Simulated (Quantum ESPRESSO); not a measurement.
## Refining one setting for Li₂O (Fm-3m, 3 atoms in the cell)

```yaml
crystal:
  lattice:
    - [-2.35129, 0.00000, 2.35129]
    - [0.00000, 2.35129, 2.35129]
    - [-2.35129, 2.35129, 0.00000]
  atoms:
    - { symbol: Li, position: [0.75000, 0.75000, 0.75000] }
    - { symbol: Li, position: [0.25000, 0.25000, 0.25000] }
    - { symbol: O, position: [0.00000, 0.00000, 0.00000] }
```

Method: LDA (PW92), PseudoDojo standard norm-conserving (LDA) pseudopotentials (plane waves; Quantum ESPRESSO).

The starting cell comes from a database of computed structures (which also holds hypothetical and non-ambient phases and stackings), without a prior relaxation at this level. Its lattice was rescaled by a random factor within 2.5 % of one. In the base run, with a pressure of about -10 GPa the cell is away from its equilibrium volume at this level.

Held fixed: ecutwfc = 85 Ry; occupations = fixed; potentials = {Li: Li.upf, O: O.upf}; K_POINTS = automatic 8 8 8 0 0 0; nbnd = 10; mixing_beta = 0.3.

ΔF is the free energy per atom less that of the last row (7.3e-14 Ry).

The series runs over conv_thr = 0.0073 Ry; 0.00073 Ry; 7.3e-05 Ry; 7.3e-06 Ry; 7.3e-07 Ry; 7.3e-08 Ry; 7.3e-10 Ry; 1e-10 Ry; 7.3e-12 Ry; 7.3e-14 Ry.

Task: From which setting on does the pressure stay within 0.1 GPa of the last one?

Result: From conv_thr = 7.3e-08 Ry on; the one before it is off by 0.12 GPa. The value it settles on is -9.95 GPa at this level of theory and with the other settings as held.

```json
[
 {"conv_thr": "0.0073 Ry", "ΔF (meV/atom)": "0.13", "pressure (GPa)": "-9.21", "gap on the mesh (eV)": "4.749", "iterations": "4"},
 {"conv_thr": "0.00073 Ry", "ΔF (meV/atom)": "0.13", "pressure (GPa)": "-9.21", "gap on the mesh (eV)": "4.749", "iterations": "4"},
 {"conv_thr": "7.3e-05 Ry", "ΔF (meV/atom)": "0.13", "pressure (GPa)": "-9.21", "gap on the mesh (eV)": "4.749", "iterations": "4"},
 {"conv_thr": "7.3e-06 Ry", "ΔF (meV/atom)": "0.00", "pressure (GPa)": "-10.06", "gap on the mesh (eV)": "4.728", "iterations": "7"},
 {"conv_thr": "7.3e-07 Ry", "ΔF (meV/atom)": "0.00", "pressure (GPa)": "-10.06", "gap on the mesh (eV)": "4.728", "iterations": "7"},
 {"conv_thr": "7.3e-08 Ry", "ΔF (meV/atom)": "0.00", "pressure (GPa)": "-9.96", "gap on the mesh (eV)": "4.729", "iterations": "9"},
 {"conv_thr": "7.3e-10 Ry", "ΔF (meV/atom)": "0.00", "pressure (GPa)": "-9.95", "gap on the mesh (eV)": "4.729", "iterations": "11"},
 {"conv_thr": "1e-10 Ry", "ΔF (meV/atom)": "0.00", "pressure (GPa)": "-9.95", "gap on the mesh (eV)": "4.729", "iterations": "11"},
 {"conv_thr": "7.3e-12 Ry", "ΔF (meV/atom)": "0.00", "pressure (GPa)": "-9.95", "gap on the mesh (eV)": "4.729", "iterations": "12"},
 {"conv_thr": "7.3e-14 Ry", "ΔF (meV/atom)": "0.00", "pressure (GPa)": "-9.95", "gap on the mesh (eV)": "4.729", "iterations": "14"}
]
```

The gap is read on the k-point mesh of the run and can differ from the gap over the whole zone at this level.
